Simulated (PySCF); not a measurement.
Gas-phase reaction: CH₃CHO (ethanal) + C₃H₈ ⇌ C₂H₅OH + C₃H₆ (cyclic)

Computed with PySCF and rigid-rotor harmonic-oscillator thermochemistry at 1 bar. 'Table' is the NASA 1993 thermochemical table (part measured, part estimated). † marks an energy on the PBE0/def2-TZVP geometry and frequencies; other levels use their own. All species are closed-shell singlets.

PBE0/def2-SVP† gives ΔH°(298 K) = 87.6 kJ.

**Question.** What does PBE/def2-SVP give, and where does the table lie?

**Answer.** PBE/def2-SVP: 97.5 kJ. Table: 89.2 kJ.
